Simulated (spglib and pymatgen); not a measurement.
Space group P-62m (No. 189); a = b = 12.731 Å, c = 3.883 Å, α = β = 90.00°, γ = 120.00°

| atom | site | symmetry | x | y | z |
|---|---|---|---|---|---|
| Lu | 3g | m2m | 0.8190 | 0.8190 | 0.5000 |
| Lu | 2c | -6.. | 0.3333 | 0.6667 | 0.0000 |
| Zr | 3f | m2m | 0.0000 | 0.5624 | 0.0000 |
| Ni | 3g | m2m | 0.2768 | 0.2768 | 0.5000 |
| Ni | 6j | m.. | 0.1911 | 0.3730 | 0.0000 |
| Ni | 6k | m.. | 0.1221 | 0.4821 | 0.5000 |
| Ni | 1a | -62m | 0.0000 | 0.0000 | 0.0000 |
| As | 3f | m2m | 0.1766 | 0.1766 | 0.0000 |
| As | 6k | m.. | 0.3083 | 0.4815 | 0.5000 |
| As | 3f | m2m | 0.0000 | 0.3539 | 0.0000 |

### Question
How many optical modes are there at Γ, of which symmetry, and which show in IR and Raman spectra?

### Answer
Point group -6m2, 36 atoms in the primitive cell, 108 modes. Γ = 11A1' + 11A2' + 25E' + 4A1'' + 10A2'' + 11E''. Acoustic: E' + A2''. IR active: 24E' + 9A2''. Raman active: 11A1' + 24E' + 11E''. Silent: 11A2' + 4A1''. (Labels as in phonopy's character tables, standard setting.)

### Question
Which tensor components does the point group allow?

### Answer
Point group: -6m2
Centre of inversion: no
Chiral (Sohncke) group: no
Spontaneous polarisation: forbidden
Dielectric tensor: 2 independent; non-zero ε11, ε22, ε33
Piezoelectric tensor: 1 independent; non-zero d11, d12, d26
Elastic tensor: 5 independent; non-zero C11, C12, C13, C22, C23, C33, C44, C55, C66

(Cartesian frame: a along x, b in the xy plane; Voigt indices.)

Coordinates from mp-1196994 of the Materials Project (computed, not measured). Worked out with spglib and pymatgen to 0.01 Å.
